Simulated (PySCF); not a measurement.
Gas-phase reaction: 4 CH2CHF + 3 H2 → 2 CHF2 + 2 C3H8

Method: PySCF energies plus ideal-gas RRHO corrections (1 bar). † marks an energy on the PBE0/def2-TZVP geometry and frequencies. CCSD(T) freezes the core. Open shells (unrestricted): CHF2 (multiplicity 2); the rest are closed-shell singlets. B3LYP is the form with VWN-RPA correlation. CHF2: computed as isolated molecules; such fragments, hydroxides, amides, oligomers or adducts are transient or little studied in the gas. CCSD(T) isn't extrapolated to the basis-set limit; its ΔH°(298 K) is -183.5 kJ in def2-SVP and -140.9 kJ in def2-TZVPP. The harmonic model lacks anharmonicity and excited electronic states, which grow with temperature; levels with a mode under 35 cm⁻¹ are left out. Internal rotation in C3H8 is treated as a harmonic vibration of one conformer, which makes the entropy rough.

ΔH° and ΔS° at 298 K: B3LYP/def2-TZVP† -114 kJ, -351 J/K; CCSD(T)/def2-SVP† -183 kJ, -351 J/K; CCSD(T)/def2-TZVPP† -141 kJ, -351 J/K; HF/def2-TZVP† -237 kJ, -351 J/K; PBE0/def2-SVP† -243 kJ, -351 J/K; r2SCAN/def2-TZVP† -179 kJ, -351 J/K.

With the heat capacities included, give log10 K (1 bar) at 500, 600, 1000, 1200, 1800 K from B3LYP/def2-TZVP†, CCSD(T)/def2-SVP†, CCSD(T)/def2-TZVPP†, HF/def2-TZVP†, PBE0/def2-SVP†, r2SCAN/def2-TZVP†.


```
T (K)  B3LYP/def2-TZVP†  CCSD(T)/def2-SVP†  CCSD(T)/def2-TZVPP†  HF/def2-TZVP†  PBE0/def2-SVP†  r2SCAN/def2-TZVP†
-----  ----------------  -----------------  -------------------  -------------  --------------  -----------------
500                -6.8                0.5                 -4.0            6.1             6.7                0.0
600                -9.0               -2.9                 -6.6            1.7             2.3               -3.3
1000              -13.6               -9.9                -12.2           -7.1            -6.8              -10.2
1200              -14.7              -11.7                -13.5           -9.3            -9.1              -11.9
1800              -16.5              -14.5                -15.8          -13.0           -12.8              -14.6
```
